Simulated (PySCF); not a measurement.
Gas-phase reaction: 5 AlH(CH3)2 + C3H4 (propyne) = AlCH3 + 4 Al(CH3)3

Method: PySCF energies plus ideal-gas RRHO corrections (1 bar). † marks an energy on the PBE0/def2-TZVP geometry and frequencies. CCSD(T) freezes the core. All species are closed-shell singlets. B3LYP is the form with VWN-RPA correlation. Methyl groups turn as free rotors in AlH(CH3)2, Al(CH3)3. AlH(CH3)2, AlCH3: computed as isolated molecules; such fragments, hydroxides, amides, oligomers or adducts are transient or little studied in the gas. CCSD(T) isn't extrapolated to the basis-set limit. The harmonic model lacks anharmonicity and excited electronic states, which grow with temperature; levels with a mode under 35 cm⁻¹ are left out.

ΔH° and ΔS° at 298 K: B3LYP/def2-TZVP† -237 kJ, -170 J/K; CCSD(T)/def2-SVP† -235 kJ, -170 J/K; HF/def2-TZVP† -197 kJ, -170 J/K.

Task: With the heat capacities included, give log10 K (1 bar) at 600, 1000, 1200, 1600, 2500 K from B3LYP/def2-TZVP†, CCSD(T)/def2-SVP†, HF/def2-TZVP†.

Result: 
```csv
T (K),B3LYP/def2-TZVP†,CCSD(T)/def2-SVP†,HF/def2-TZVP†
600,11.7,11.6,8.3
1000,3.4,3.3,1.4
1200,1.3,1.3,-0.4
1600,-1.3,-1.4,-2.6
2500,-4.2,-4.2,-5.0
```
